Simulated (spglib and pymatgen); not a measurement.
**LuAgO2 in R-3m**

```cif
data_Ag3Lu3O6
_chemical_formula_sum 'Lu3 Ag3 O6'
_space_group_name_H-M_alt 'R-3m :H'
_space_group_IT_number 166
_space_group_name_Hall '-R 3 2"'
_cell_length_a 3.37360
_cell_length_b 3.37360
_cell_length_c 18.58989
_cell_angle_alpha 90.000
_cell_angle_beta 90.000
_cell_angle_gamma 120.000
loop_
_atom_site_label
_atom_site_type_symbol
_atom_site_symmetry_multiplicity
_atom_site_Wyckoff_symbol
_atom_site_fract_x
_atom_site_fract_y
_atom_site_fract_z
_atom_site_occupancy
Lu1 Lu 3 b 0.00000 0.00000 0.50000 1
Ag1 Ag 3 a 0.00000 0.00000 0.00000 1
O1 O 6 c 0.00000 0.00000 0.11110 1
```

Do the factor-group analysis of the Γ-point phonons.

Point group -3m, 4 atoms in the primitive cell, 12 modes. Γ = A1g + Eg + 3A2u + 3Eu. Acoustic: A2u + Eu. IR active: 2A2u + 2Eu. Raman active: A1g + Eg. Silent: none. (Labels as in phonopy's character tables, standard setting.)

Structure: Materials Project mp-1018025, relaxed with DFT. Worked out with spglib and pymatgen to 0.01 Å.
